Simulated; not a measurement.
The gradient vanishes at this geometry of Al(Me)3(NH3).

```xyz
17

Al    -0.1891     0.1028     0.1578
C      0.0841     2.0532    -0.1191
H      0.9104     2.2903    -0.8018
H      0.3086     2.5697     0.8202
H     -0.8056     2.5337    -0.5399
C      0.3999    -0.6531     1.8941
H     -0.2822    -0.3523     2.6978
H      1.3956    -0.3075     2.1969
H      0.4185    -1.7494     1.9061
C     -1.7873    -0.7137    -0.6860
H     -1.9305    -0.3991    -1.7268
H     -2.6989    -0.4196    -0.1529
H     -1.7703    -1.8100    -0.6768
N      1.2927    -0.6816    -1.0804
H      1.2860    -1.6960    -1.0506
H      2.2146    -0.3686    -0.7941
H      1.1534    -0.3984    -2.0448
```
Charge 0, spin multiplicity 1.

Task: A frequency calculation with PBE0/def2-TZVP, restricted follows. What does it show?

Result: First-order saddle, 107i cm⁻¹. Vibrational wavenumbers (cm⁻¹): 107i, 92, 116, 119, 133, 136, 170, 171, 185, 382, 514, 517 (the lowest ones). The lowest imaginary mode moves mainly H3, H5, H4. Stepping along it and relaxing lowers the energy by 0.68 kcal/mol: the bonds are kept (that point against this one: another conformation, H–C–Al–N torsions 61° against 1/60/62/119°), and the point group is then C3v (minimum).
